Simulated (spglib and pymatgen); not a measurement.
## InH$_{4}$NCl$_{4}$: a form to analyse

```yaml
crystal:
  lattice:
    - [-3.58219, 3.58219, 7.82474]
    - [3.58219, -3.58219, 7.82474]
    - [3.58219, 3.58219, -7.82474]
  atoms:
    - { symbol: In, position: [0.50000, 0.50000, 0.00000] }
    - { symbol: In, position: [0.25000, 0.75000, 0.50000] }
    - { symbol: H, position: [0.90531, 0.29108, 0.61951] }
    - { symbol: H, position: [0.04108, 0.92157, 0.88577] }
    - { symbol: H, position: [0.67157, 0.28580, 0.38049] }
    - { symbol: H, position: [0.03580, 0.15531, 0.11423] }
    - { symbol: H, position: [0.84469, 0.95892, 0.88049] }
    - { symbol: H, position: [0.70892, 0.32843, 0.61423] }
    - { symbol: H, position: [0.07843, 0.96420, 0.11951] }
    - { symbol: H, position: [0.71420, 0.09469, 0.38577] }
    - { symbol: N, position: [0.75000, 0.25000, 0.50000] }
    - { symbol: N, position: [0.00000, 0.00000, 0.00000] }
    - { symbol: Cl, position: [0.73124, 0.34632, 0.90862] }
    - { symbol: Cl, position: [0.09632, 0.68770, 0.11508] }
    - { symbol: Cl, position: [0.43770, 0.82262, 0.09138] }
    - { symbol: Cl, position: [0.57262, 0.98124, 0.88492] }
    - { symbol: Cl, position: [0.01876, 0.90368, 0.59138] }
    - { symbol: Cl, position: [0.65368, 0.56230, 0.38492] }
    - { symbol: Cl, position: [0.31230, 0.42738, 0.40862] }
    - { symbol: Cl, position: [0.17738, 0.26876, 0.61508] }
```

Task: Compute the reciprocal basis b1, b2, b3 (a_i·b_j = 2π δ_ij).

Result: rows in 1/Å:
```
0.0000  0.8770  0.4015
0.8770  0.0000  0.4015
0.8770  0.8770  0.0000
```

Zone volume 0.6176 Å⁻³.

Task: How many irreducible k-points remain of a Γ-centred 6×6×6 mesh, with time reversal?

Result: 36 of 216.

The structure is the DFT-relaxed one (GGA, GGA+U or r2SCAN) of Materials Project entry mp-863731. By spglib and pymatgen, symprec 0.01 Å.
